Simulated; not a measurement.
# Is the response still linear at 0.25 V/Å? 1T-SbTeCl under Sb2Se3 quintuple layer, AC

The dipole of a slab grows in proportion to a weak field along its normal. Does the weak-field slope carry to a strong field?

**Method.** Plane waves with PAW datasets (the program's set soft_2), r2SCAN-D4; atoms held at their relaxed places, 18 Å of vacuum, dipole correction, cell area 14.33 Å², 12×12 k-points, smearing 0.02585 eV. Without field the slab has a gap of 0.54 eV.

| run | field (V/Å) | dipole (e·Å) |
| --- | --- | --- |
| run 1 | −0.03 | 0.06430 |
| run 2 | 0.00 | 0.09792 |
| run 3 | 0.03 | 0.13153 |
| run 4 | 0.25 | ? |

**Question.** What value belongs in the row marked “?”, and how far can the other rows tell?

A least-squares line through the 3 rows shown has slope 1.120500 and intercept 0.097917; no row lies more than 0.00001 e·Å off it. A perfect conductor with that slope would be 180.95 × 1.12050 / 14.33 = 14.15 Å thick. At 0.25 it gives 1.120500 × 0.25 + 0.097917 = 0.37804 e·Å, beyond the rows fitted. Rounding and scatter of the rows alone allow about ±0.00004 e·Å there.

The run itself gives 0.37748 e·Å: a miss of −0.00056 e·Å. That is under 1 % of the induced dipole, so the response is still linear.

Caveats: Ions are held, so this is the electronic response. Of the series that stay linear within 1 %, this collection keeps about one in seven, and it keeps all that bend. Spin-orbit coupling is left out, which changes the bands of elements this heavy.

Wall times in the study that this comes from, which may hold more runs than are used here (Sb3TeSe3Cl, 8 atoms), all on 8 threads of Intel Xeon Platinum 8259CL at 2.50GHz (Skylake/Cascade Lake), shared host:

| run | level | k-mesh | cutoff | runs | wall time |
| --- | --- | --- | --- | --- | --- |
| cell relaxation | r2SCAN-D4 | 12×12×1 | 500 eV | 1 | 7.3 min |
| SCF, bands and DOS | r2SCAN-D4 | 12×12×1 | 500 eV | 2 | 70 to 77 s each |
| SCF and bands | r2SCAN-D4 | 12×12×1 | 500 eV | 4 | 61 to 67 s each |
| SCF | LDA | 6×6×1 | 420 eV | 2 | 6.8 to 7.2 s each |
| SCF | PBE | 6×6×1 | 420 eV | 2 | 7 to 7.2 s each |
| SCF | r2SCAN | 6×6×1 | 500 eV | 2 | 18 s each |
| SCF | HSE06 | 6×6×1 | 420 eV | 2 | 2.2 min each |
